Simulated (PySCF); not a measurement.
Gas-phase reaction: Al₂H₆ + 2 C₃H₄ (propyne) → 2 AlCH₃ + 2 C₂H₄

Method: PySCF energies plus ideal-gas RRHO corrections (1 bar). † marks an energy on the PBE0/def2-TZVP geometry and frequencies; other levels use their own. 6-31G* has spherical d functions here. All species are closed-shell singlets. B3LYP is the form with VWN-RPA correlation. Al₂H₆, AlCH₃: computed as isolated molecules; such fragments, hydroxides, amides, oligomers or adducts are transient or little studied in the gas. The harmonic model lacks anharmonicity and excited electronic states, which grow with temperature; levels with a mode under 35 cm⁻¹ are left out.

ΔH° and ΔS° at 298 K: B3LYP/6-31G* -52 kJ, 146 J/K; B3LYP/def2-TZVP† -35 kJ, 149 J/K; BLYP/def2-TZVP† -40 kJ, 149 J/K.

**Question.** With the heat capacities included, give log10 K (1 bar) at 600, 1000, 1200, 1600, 2500 K from B3LYP/6-31G*, B3LYP/def2-TZVP†, BLYP/def2-TZVP†.

**Answer.** 
```tsv
T (K)	B3LYP/6-31G*	B3LYP/def2-TZVP†	BLYP/def2-TZVP†
600	11.9	10.7	11.0
1000	9.6	9.0	9.2
1200	8.9	8.5	8.6
1600	8.0	7.7	7.9
2500	6.8	6.7	6.8
```
